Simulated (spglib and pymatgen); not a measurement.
**LuCrB$_{4}$: one structure**

An unreduced description of a crystal follows.

```xyz
24
Lattice="5.8704 0.0000 0.0000 5.8704 0.0000 -3.3935 5.8704 11.3451 3.3935" Properties=species:S:1:pos:R:3 pbc="T T T"
B     14.3495     8.8860     0.1951
B     11.4143     7.5834     0.1951
B      5.8249     3.2135     0.1951
B      4.0197     3.3018     0.1951
B     10.2843     8.9743     0.1951
B     13.8193    10.5354     0.1951
B      6.4771     0.0962    -3.1984
B     13.2196     7.4951     0.1951
B      7.8269     5.7687     0.1951
B      9.2904     0.2615    -3.1984
B      6.9549     1.8226     0.1951
B      6.3552     4.8628     0.1951
B      2.8897     1.9108     0.1951
B     10.7621    10.7007     0.1951
B      9.4124     5.0281     0.1951
B     10.8841     5.9340     0.1951
Cr     7.8941     0.6321    -1.5017
Cr    12.2803     6.3047    -1.5017
Cr     9.3451    10.1647     1.8919
Cr    10.8294     4.4922    -1.5017
Lu     4.9457     1.4362    -1.5017
Lu     7.8809     3.6882    -1.5017
Lu     9.3583     7.1087     1.8919
Lu     6.4231     9.3607     1.8919
```

Q: Reduce this cell to its standard setting and name the space group.

A: Orthorhombic, point group mmm, Pearson symbol oP24; the primitive cell holds 24 atoms. Sites, in one of the equivalent choices of origin:

Space group Pbam (No. 55); a = 5.870 Å, b = 11.345 Å, c = 3.394 Å, α = 90.00°, β = 90.00°, γ = 90.00°

```csv
atom,site,symmetry,x,y,z
Lu,4g,..m,0.1258,0.1508,0.0000
Cr,4g,..m,0.1236,0.4201,0.0000
B,4h,..m,0.2836,0.3152,0.5000
B,4h,..m,0.3650,0.4674,0.5000
B,4h,..m,0.3857,0.0472,0.5000
B,4h,..m,0.4761,0.1926,0.5000
```

The structure is the DFT-relaxed one (GGA, GGA+U or r2SCAN) of Materials Project entry mp-1190663. Worked out with spglib and pymatgen to 0.01 Å.
